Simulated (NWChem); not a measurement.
```csv
,SMILES,formula,geometry optimised at
A,[Mg]([SH])[O]C,CH4MgOS,PBE0/def2-SVP
B,[CH3][Al]([F])[SH],CH4AlFS,PBE0/def2-SVP
C,[S]=[Cr]([OH])([Cl])=[S],CrHS2OCl,PBE-D3(BJ)/def2-SVP
D,[NH2][Sc]([NH2])[NH2],ScN3H6,PBE0/def2-SVP
```

Q: Rank by dipole moment, lowest first, as NWChem gives it at PBE/6-31G*. Flexible species stand in one conformer each, which need not be the lowest.

A: D (0.00 D), A (1.53 D), C (2.11 D), B (2.86 D)
